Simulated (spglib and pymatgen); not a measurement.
Space group P-1 (No. 2); a = 7.0582 Å, b = 7.8255 Å, c = 8.7123 Å, α = 73.47°, β = 73.82°, γ = 82.12°

```tsv
atom	site	symmetry	x	y	z
Sm	2i	1	0.2295	0.6298	0.0075
H	2i	1	0.3104	0.1985	0.5724
H	2i	1	0.8201	0.1735	0.4301
H	2i	1	0.1387	0.6108	0.6339
H	2i	1	0.6507	0.3136	0.5184
H	2i	1	0.1274	0.7269	0.4397
P	2i	1	0.3263	0.3074	0.8401
P	2i	1	0.1497	0.0374	0.1344
P	2i	1	0.3315	0.2279	0.3078
N	2i	1	0.1986	0.7109	0.5316
O	2i	1	0.4076	0.2968	0.6631
O	2i	1	0.5367	0.6279	0.0810
O	2i	1	0.1306	0.4250	0.8705
O	2i	1	0.2809	0.1017	0.9472
O	2i	1	0.9593	0.1500	0.1589
O	2i	1	0.1416	0.8372	0.1713
O	2i	1	0.2823	0.0639	0.2472
O	2i	1	0.5525	0.2442	0.2518
O	2i	1	0.2034	0.3937	0.2523
O	2i	1	0.2581	0.1431	0.5001
```

Problem. Which reflections appear in the electron diffraction pattern down [211]?

Solution. one of each Friedel pair, out to 0.76 1/Å (kinematic intensities, thin crystal, no double diffraction; above 0.5 % of the strongest):

```tsv
hkl	g (1/Å)	d (Å)	I (%)
0 1 -1	0.204	4.897	6.2
1 -1 -1	0.241	4.147	2.0
1 -2 0	0.313	3.192	100
1 0 -2	0.319	3.138	1.3
0 2 -2	0.408	2.448	15
1 1 -3	0.478	2.093	5.6
2 -2 -2	0.482	2.074	5.5
2 -3 -1	0.520	1.921	0.5
2 -1 -3	0.527	1.898	7.0
0 3 -3	0.613	1.632	1.1
2 -4 0	0.627	1.596	5.7
2 0 -4	0.637	1.569	28
1 2 -4	0.662	1.510	54
3 -3 -3	0.723	1.382	0.7
3 -4 -2	0.748	1.336	9.9
3 -2 -4	0.755	1.324	4.4
```

Structure: Materials Project mp-697974, relaxed with DFT. (spglib and pymatgen; tolerance 0.01 Å.)
